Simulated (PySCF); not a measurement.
A structure optimised at PBE0-D3(BJ)/def2-SVP, used in a PySCF frequency run:

```xyz
5

Si     0.0000     0.0000     1.1740
I      2.0211     0.0000    -0.1929
I     -2.0211     0.0000    -0.1929
H      0.0000     1.2307     2.0074
H      0.0000    -1.2307     2.0074
```
Charge 0, spin multiplicity 1.

Question: Write its SMILES, formula and point group.

Answer: I[SiH2]I, H2I2Si, C2v

Question: What are its rotational constants (standard atomic weights)?

Answer: 8.5908, 0.48604, 0.46259 GHz
